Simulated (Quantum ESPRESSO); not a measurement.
# LiMnSe2: orders under volume

How does volume change the magnetic state of LiMnSe2?

Calculated with Quantum ESPRESSO 7.5; PBEsol with U = 4 eV on Mn d (ortho-atomic projectors); plane waves with GBRV 1.5 PBEsol potentials, no spin-orbit coupling.

### Step 1. Starting point

The structure is trigonal, space group P3m1 (No. 156). The conventional cell has a = 3.993 Å, b = 3.993 Å, c = 6.571 Å, α = 90.00°, β = 90.00°, γ = 120.00°. Nearest to Li lie 6 Se at 2.56 to 3.16 Å. Nearest to Mn lie 4 Se at 2.31 to 2.51 Å. Nearest to Se lie 1 Mn at 2.31 Å and 3 Li at 2.56 Å. Nearest to Se lie 3 Mn at 2.51 Å and 3 Li at 3.16 Å. Farther neighbours and most contacts between anions are not listed.

The cell comes from Materials Project 2023-11-01, a database of computed structures, and need not be the stable phase.

### Step 2. Volume 0.94, ferro +

All lengths scale alike; the factor is that of the volume. Atoms keep their fractional places. Seeded atoms are those given a starting moment.

File pw.in:

```
&CONTROL
  calculation = 'scf'
  prefix = 'pwscf'
  outdir = './tmp'
  pseudo_dir = './pseudo'
  disk_io = 'nowf'
  tprnfor = .true.
  tstress = .true.
/
&SYSTEM
  ibrav = 0
  nat = 4
  ntyp = 3
  ecutwfc = 40
  ecutrho = 280
  nbnd = 25
  occupations = 'smearing'
  smearing = 'fd'
  degauss = 0.00734986
  nspin = 2
  starting_magnetization(1) = 0
  starting_magnetization(2) = 0.3
  starting_magnetization(3) = 0
/
&ELECTRONS
  conv_thr = 8d-09
  electron_maxstep = 150
  mixing_beta = 0.3
/
ATOMIC_SPECIES
Li      6.9400 li_pbesol_v1.4.uspp.F.UPF
Mn     54.9380 mn_pbesol_v1.5.uspp.F.UPF
Se     78.9710 se_pbesol_v1.uspp.F.UPF
CELL_PARAMETERS bohr
   7.3924211430    0.0000000000    0.0000000000
  -3.6962105715    6.4020245052    0.0000000000
   0.0000000000    0.0000000000   12.1642566775
ATOMIC_POSITIONS crystal
Li      0.0000000000    0.0000000000    0.8227000000
Mn      0.3333333300    0.6666666700    0.3416460000
Se      0.3333333300    0.6666666700    0.9905950000
Se      0.6666666700    0.3333333300    0.4932590000
K_POINTS automatic
6 6 6 0 0 0
HUBBARD {ortho-atomic}
U Mn-3d 4.0000
```

Command:

```console
OMP_NUM_THREADS=1 mpirun -n 2 pw.x -nk 2 -in pw.in > pw.out
```

The log of the run:

```text
Program PWSCF v.7.5 starts

     Message from routine setup:
     using ibrav=0 with symmetry is DISCOURAGED, use correct ibrav instead

     K-points division:     npool     =       2
     Subspace diagonalization in iterative solution of the eigenvalue problem:

     bravais-lattice index     =            0
     lattice parameter (alat)  =       7.3924  a.u.
     unit-cell volume          =     575.6912 (a.u.)^3
     number of atoms/cell      =            4
     number of atomic types    =            3
     number of electrons       =        30.00
     number of Kohn-Sham states=           25
     kinetic-energy cutoff     =      40.0000  Ry
     charge density cutoff     =     280.0000  Ry
     scf convergence threshold =      8.0E-09
     mixing beta               =       0.3000
     number of iterations used =            8  plain     mixing
     Exchange-correlation= SLA  PW   PSX  PSC
                           (   1   4  10   8   0   0   0)
     Hubbard projectors: ortho-atomic
     Hubbard parameters of DFT+U (Dudarev formulation) in eV:
     U(Mn-3d) =  4.0000

     Internal variables: lda_plus_u =T, lda_plus_u_kind = 0

     Internal variables: orbital_resolved =F, hub_pot_fix =F, apply_U = F

     celldm(1)=   7.392421  celldm(2)=   0.000000  celldm(3)=   0.000000
     celldm(4)=   0.000000  celldm(5)=   0.000000  celldm(6)=   0.000000

     crystal axes: (cart. coord. in units of alat)
               a(1) = (   1.000000   0.000000   0.000000 )
               a(2) = (  -0.500000   0.866025   0.000000 )
               a(3) = (   0.000000   0.000000   1.645504 )

     reciprocal axes: (cart. coord. in units 2 pi/alat)
               b(1) = (  1.000000  0.577350 -0.000000 )
               b(2) = (  0.000000  1.154701  0.000000 )
               b(3) = (  0.000000 -0.000000  0.607717 )

     PseudoPot. # 1 for Li read from file:
     li_pbesol_v1.4.uspp.F.UPF
     Pseudo is Ultrasoft, Zval =  3.0

     PseudoPot. # 2 for Mn read from file:
     mn_pbesol_v1.5.uspp.F.UPF
     Pseudo is Ultrasoft + core correction, Zval = 15.0

     PseudoPot. # 3 for Se read from file:
     se_pbesol_v1.uspp.F.UPF
     Pseudo is Ultrasoft + core correction, Zval =  6.0

     atomic species   valence    mass     pseudopotential
     Li                3.00     6.94000     Li( 1.00)
     Mn               15.00    54.93800     Mn( 1.00)
     Se                6.00    78.97100     Se( 1.00)

     Starting magnetic structure
     atomic species   magnetization
     Li              0.000
     Mn              0.300
     Se              0.000

      6 Sym. Ops. (no inversion) found

   Cartesian axes

     site n.     atom                  positions (alat units)
         1        Li     tau(   1) = (   0.0000000   0.0000000   1.3537559  )
         2        Mn     tau(   2) = (  -0.0000000   0.5773503   0.5621798  )
         3        Se     tau(   3) = (  -0.0000000   0.5773503   1.6300278  )
         4        Se     tau(   4) = (   0.5000000   0.2886751   0.8116595  )

     number of k points=    34  Fermi-Dirac smearing, width (Ry)=  0.0073
                       cart. coord. in units 2pi/alat
        k(    1) = (   0.0000000   0.0000000   0.0000000), wk =   0.0046296
        k(    2) = (   0.0000000   0.0000000   0.1012861), wk =   0.0092593
        k(    3) = (   0.0000000   0.0000000   0.2025722), wk =   0.0092593
        k(    4) = (   0.0000000   0.0000000  -0.3038583), wk =   0.0046296
        k(    5) = (   0.0000000   0.1924501   0.0000000), wk =   0.0277778
        [... 29 further k-points ...]

     Dense  grid:    45461 G-vectors     FFT dimensions: (  40,  40,  72)

     Smooth grid:    19687 G-vectors     FFT dimensions: (  30,  30,  50)

     Check: negative core charge=   -0.000016
     Generating pointlists ...
     new r_m :   0.2640 (alat units)  1.9517 (a.u.) for type    1
     new r_m :   0.2383 (alat units)  1.7615 (a.u.) for type    2
     new r_m :   0.2383 (alat units)  1.7615 (a.u.) for type    3

     Initial potential from superposition of free atoms

     starting charge      29.0490, renormalised to      30.0000

     STARTING HUBBARD OCCUPATIONS:

     =================== HUBBARD OCCUPATIONS ===================
     ------------------------ ATOM    2 ------------------------
     Tr[ns(  2)] (up, down, total) =   5.00000  0.00000  5.00000
     Atomic magnetic moment for atom   2 =   5.00000
     [... lines left out ...]
     Number of occupied Hubbard levels =    5.0000

     Atomic wfc used for Hubbard projectors are orthogonalized

     Starting wfcs are   26 randomized atomic wfcs

     Self-consistent Calculation

     iteration #  1     ecut=    40.00 Ry     beta= 0.30
     Davidson diagonalization with overlap
     ethr =  1.00E-02,  avg # of iterations =  4.7

     =================== HUBBARD OCCUPATIONS ===================
     ------------------------ ATOM    2 ------------------------
     Tr[ns(  2)] (up, down, total) =   3.96191  0.15651  4.11842
     Atomic magnetic moment for atom   2 =   3.80539
     [... lines left out ...]
     Number of occupied Hubbard levels =    4.1184

     total energy              =    -311.29597367 Ry
     estimated scf accuracy    <       2.89648279 Ry

     total magnetization       =     4.00 Bohr mag/cell
     absolute magnetization    =     4.22 Bohr mag/cell

     iteration #  2     ecut=    40.00 Ry     beta= 0.30
     Davidson diagonalization with overlap
     ethr =  9.65E-03,  avg # of iterations =  2.2

     total energy              =    -311.70081851 Ry
     estimated scf accuracy    <       2.17837585 Ry

     total magnetization       =     3.71 Bohr mag/cell
     absolute magnetization    =     4.01 Bohr mag/cell

     [... further iterations left out ...]

     iteration # 13     ecut=    40.00 Ry     beta= 0.30
     Davidson diagonalization with overlap
     ethr =  2.84E-10,  avg # of iterations =  3.7

     total energy              =    -312.09798554 Ry
     estimated scf accuracy    <       0.00000001 Ry

     total magnetization       =     4.03 Bohr mag/cell
     absolute magnetization    =     5.10 Bohr mag/cell

     iteration # 14     ecut=    40.00 Ry     beta= 0.30
     Davidson diagonalization with overlap
     ethr =  3.80E-11,  avg # of iterations =  4.4

     Magnetic moment per site  (integrated on atomic sphere of radius R)
     atom   1 (R=0.264)  charge=  2.3131  magn= -0.0033
     atom   2 (R=0.238)  charge= 12.6664  magn=  3.9751
     atom   3 (R=0.238)  charge=  3.0764  magn= -0.2027
     atom   4 (R=0.238)  charge=  3.0841  magn= -0.1064

     End of self-consistent calculation

     =================== HUBBARD OCCUPATIONS ===================
     ------------------------ ATOM    2 ------------------------
     Tr[ns(  2)] (up, down, total) =   4.85922  0.44817  5.30738
     Atomic magnetic moment for atom   2 =   4.41105
     [... lines left out ...]
     Number of occupied Hubbard levels =    5.3074

     [... lines left out ...]
     the Fermi energy is     5.1040 ev

!    total energy              =    -312.09798555 Ry
     estimated scf accuracy    <          1.6E-09 Ry
     smearing contrib. (-TS)   =      -0.00482278 Ry
     internal energy E=F+TS    =    -312.09316277 Ry

     The total energy is F=E-TS. E is the sum of the following terms:
     one-electron contribution =    -197.67905220 Ry
     hartree contribution      =     105.61127245 Ry
     xc contribution           =     -88.63700486 Ry
     ewald contribution        =    -131.46705545 Ry
     Hubbard energy            =       0.07867729 Ry

     total magnetization       =     4.03 Bohr mag/cell
     absolute magnetization    =     5.10 Bohr mag/cell

     convergence has been achieved in  14 iterations

     Forces acting on atoms (cartesian axes, Ry/au):

     atom    1 type  1   force =     0.00000000    0.00000000   -0.00802016
     atom    2 type  2   force =     0.00000000   -0.00000000    0.03261646
     atom    3 type  3   force =     0.00000000    0.00000000   -0.05442516
     atom    4 type  3   force =     0.00000000    0.00000000    0.02982887

     Total force =     0.070569     Total SCF correction =     0.000087

     Computing stress (Cartesian axis) and pressure

          total   stress  (Ry/bohr**3)                   (kbar)     P=       47.03
   0.00021878  -0.00000000   0.00000000           32.18       -0.00        0.00
   0.00000000   0.00021878   0.00000000            0.00       32.18        0.00
   0.00000000  -0.00000000   0.00052166            0.00       -0.00       76.74

=------------------------------------------------------------------------------=
   JOB DONE.
=------------------------------------------------------------------------------=
```

The job ended after 26 s (2 MPI ranks of AMD EPYC 9R45, shared host; peak memory 0.31 GiB).

Spin moment in the atom's sphere by atom:

```
atom  spin moment in the atom's sphere (μB)
 Li1                                   0.00
 Mn2                                   3.98
 Se3                                  -0.20
 Se4                                  -0.11
```

Read from the output:

| Quantity | Value |
| --- | --- |
| smearing term TS | 0.06562 eV |
| pressure | 4.704 GPa |
| magnetization | 4.03 μB |
| absolute magnetization | 5.098 μB |
| final state | ferromagnetic |

### Step 3. Volume 0.94, no spin polarisation

Edit pw.in of step 2 so:

```diff
@@ -15,3 +15,3 @@
   ecutrho = 280
-  nbnd = 25
+  nbnd = 23
   occupations = 'smearing'
@@ -19,6 +19,2 @@
   degauss = 0.00734986
-  nspin = 2
-  starting_magnetization(1) = 0
-  starting_magnetization(2) = 0.3
-  starting_magnetization(3) = 0
 /
```

The log of the run:

```text
     [... lines left out ...]
Program PWSCF v.7.5 starts
     [... lines left out ...]
     number of atoms/cell      =            4
     [... lines left out ...]
     number of electrons       =        30.00
     number of Kohn-Sham states=           23
     kinetic-energy cutoff     =      40.0000  Ry
     charge density cutoff     =     280.0000  Ry
     scf convergence threshold =      8.0E-09
     [... lines left out ...]
      6 Sym. Ops. (no inversion) found
     [... lines left out ...]
     number of k points=    34  Fermi-Dirac smearing, width (Ry)=  0.0073
     [... lines left out ...]
     iteration # 28     ecut=    40.00 Ry     beta= 0.30
     [... lines left out ...]
     Tr[ns(  2)] =   5.69830
     [... lines left out ...]
     the Fermi energy is     5.3957 ev
!    total energy              =    -311.85868646 Ry
     estimated scf accuracy    <          2.2E-09 Ry
     smearing contrib. (-TS)   =      -0.00339290 Ry
     [... lines left out ...]
     convergence has been achieved in  28 iterations
     [... lines left out ...]
     Total force =     0.043368     Total SCF correction =     0.000070
     [... lines left out ...]
          total   stress  (Ry/bohr**3)                   (kbar)     P=      -36.55
     [... lines left out ...]
```

Elapsed: 22 s, on 2 MPI ranks; peak memory 0.36 GiB; 44 s of CPU time.

Numbers from this step:

| Item | Value |
| --- | --- |
| smearing term TS | 0.04616 eV |
| pressure | -3.655 GPa |
| final state | non-magnetic (no spin polarisation) |

### Step 4. Volume 1.1, ferro +

Edit pw.in of step 3 so:

```diff
@@ -15,3 +15,3 @@
   ecutrho = 280
-  nbnd = 23
+  nbnd = 25
   occupations = 'smearing'
@@ -19,2 +19,6 @@
   degauss = 0.00734986
+  nspin = 2
+  starting_magnetization(1) = 0
+  starting_magnetization(2) = 0.3
+  starting_magnetization(3) = 0
 /
@@ -30,5 +34,5 @@
 CELL_PARAMETERS bohr
-   7.3924211430    0.0000000000    0.0000000000
-  -3.6962105715    6.4020245052    0.0000000000
-   0.0000000000    0.0000000000   12.1642566775
+   7.7900750971    0.0000000000    0.0000000000
+  -3.8950375486    6.7464029314    0.0000000000
+   0.0000000000    0.0000000000   12.8185977484
 ATOMIC_POSITIONS crystal
```

The log of the run:

```text
     [... lines left out ...]
Program PWSCF v.7.5 starts
     [... lines left out ...]
     number of atoms/cell      =            4
     [... lines left out ...]
     number of electrons       =        30.00
     number of Kohn-Sham states=           25
     kinetic-energy cutoff     =      40.0000  Ry
     charge density cutoff     =     280.0000  Ry
     scf convergence threshold =      8.0E-09
     [... lines left out ...]
      6 Sym. Ops. (no inversion) found
     [... lines left out ...]
     number of k points=    34  Fermi-Dirac smearing, width (Ry)=  0.0073
     [... lines left out ...]
     iteration # 13     ecut=    40.00 Ry     beta= 0.30
     [... lines left out ...]
     Magnetic moment per site  (integrated on atomic sphere of radius R)
     atom   1 (R=0.264)  charge=  2.2854  magn= -0.0080
     atom   2 (R=0.238)  charge= 12.8110  magn=  4.2062
     atom   3 (R=0.238)  charge=  3.3809  magn= -0.2699
     atom   4 (R=0.238)  charge=  3.3894  magn= -0.1402
     [... lines left out ...]
     Tr[ns(  2)] (up, down, total) =   4.90636  0.33048  5.23684
     [... lines left out ...]
     the Fermi energy is     3.5218 ev
!    total energy              =    -312.10374171 Ry
     estimated scf accuracy    <          7.2E-09 Ry
     smearing contrib. (-TS)   =      -0.00568981 Ry
     [... lines left out ...]
     total magnetization       =     4.03 Bohr mag/cell
     absolute magnetization    =     5.42 Bohr mag/cell
     convergence has been achieved in  13 iterations
     [... lines left out ...]
     Total force =     0.027976     Total SCF correction =     0.000384
     [... lines left out ...]
          total   stress  (Ry/bohr**3)                   (kbar)     P=      -21.66
     [... lines left out ...]
```

The job ended after 31 s (2 MPI ranks; peak memory 0.48 GiB).

This step gave:

```yaml
smearing_term_ts: 0.07741 eV
pressure: -2.166 GPa
magnetization: 4.031 μB
absolute_magnetization: 5.417 μB
final_state: ferromagnetic
largest_moment: 4.206 μB
```

(Part 1 of 2 ends here.)

[Logs and program files are shortened in this print: banners, set-up blocks, solver, clock and traceback lines can be left out without a mark of their own.]

[Logs are printed without paths, hosts, clocks, repeated set-up lines and the standing remarks that a program may print on its own settings, such as how far it seeks lower states.]

[Hosts, paths, dates, database ids (printed as entryN), source tags and the programs' standing remarks are cut or masked in the printed files.]

[Where a cell is said to come from a database of computed structures, the database is the Materials Project.]
